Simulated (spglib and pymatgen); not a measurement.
Space group P4mm (No. 99); a = 4.142 Å, b = 4.142 Å, c = 9.909 Å, α = 90.00°, β = 90.00°, γ = 90.00°

```tsv
atom	site	symmetry	x	y	z
Eu	1a	4mm	0.0000	0.0000	0.9971
Eu	1b	4mm	0.5000	0.5000	0.5010
Si	1a	4mm	0.0000	0.0000	0.6214
Si	1a	4mm	0.0000	0.0000	0.3798
Si	1b	4mm	0.5000	0.5000	0.8714
Cu	2c	2mm.	0.0000	0.5000	0.2565
Cu	2c	2mm.	0.0000	0.5000	0.7488
Ge	1b	4mm	0.5000	0.5000	0.1187
```

**Question.** List all atoms of the conventional cell.

**Answer.** 10 atoms, in fractional coordinates:

| atom | x | y | z |
|---|---|---|---|
| Eu | 0.0000 | 0.0000 | 0.9971 |
| Eu | 0.5000 | 0.5000 | 0.5010 |
| Si | 0.0000 | 0.0000 | 0.6214 |
| Si | 0.0000 | 0.0000 | 0.3798 |
| Si | 0.5000 | 0.5000 | 0.8714 |
| Cu | 0.0000 | 0.5000 | 0.2565 |
| Cu | 0.5000 | 0.0000 | 0.2565 |
| Cu | 0.0000 | 0.5000 | 0.7488 |
| Cu | 0.5000 | 0.0000 | 0.7488 |
| Ge | 0.5000 | 0.5000 | 0.1187 |

The structure is the DFT-relaxed one (GGA, GGA+U or r2SCAN) of Materials Project entry mp-1225406. By spglib and pymatgen, symprec 0.01 Å.
